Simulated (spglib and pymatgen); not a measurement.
Space group I-43m (No. 217); a = b = c = 8.917 Å, α = β = γ = 90.00°

| atom | site | symmetry | x | y | z |
|---|---|---|---|---|---|
| Si | 12d | -4.. | 0.0000 | 0.2500 | 0.5000 |
| O | 24g | ..m | 0.1471 | 0.1471 | 0.4845 |

**Question.** Expand the sites to the full conventional cell.

**Answer.** 36 atoms, in fractional coordinates:

```tsv
atom	x	y	z
Si	0.0000	0.2500	0.5000
Si	0.0000	0.5000	0.2500
Si	0.0000	0.5000	0.7500
Si	0.0000	0.7500	0.5000
Si	0.2500	0.0000	0.5000
Si	0.2500	0.5000	0.0000
Si	0.5000	0.0000	0.2500
Si	0.5000	0.0000	0.7500
Si	0.5000	0.2500	0.0000
Si	0.5000	0.7500	0.0000
Si	0.7500	0.0000	0.5000
Si	0.7500	0.5000	0.0000
O	0.0155	0.3529	0.6471
O	0.0155	0.6471	0.3529
O	0.1471	0.1471	0.4845
O	0.1471	0.4845	0.1471
O	0.1471	0.5155	0.8529
O	0.1471	0.8529	0.5155
O	0.3529	0.0155	0.6471
O	0.3529	0.3529	0.9845
O	0.3529	0.6471	0.0155
O	0.3529	0.9845	0.3529
O	0.4845	0.1471	0.1471
O	0.4845	0.8529	0.8529
O	0.5155	0.1471	0.8529
O	0.5155	0.8529	0.1471
O	0.6471	0.0155	0.3529
O	0.6471	0.3529	0.0155
O	0.6471	0.6471	0.9845
O	0.6471	0.9845	0.6471
O	0.8529	0.1471	0.5155
O	0.8529	0.4845	0.8529
O	0.8529	0.5155	0.1471
O	0.8529	0.8529	0.4845
O	0.9845	0.3529	0.3529
O	0.9845	0.6471	0.6471
```

The structure is the DFT-relaxed one (GGA, GGA+U or r2SCAN) of Materials Project entry mp-1188220. Analysis: spglib and pymatgen, 0.01 Å.
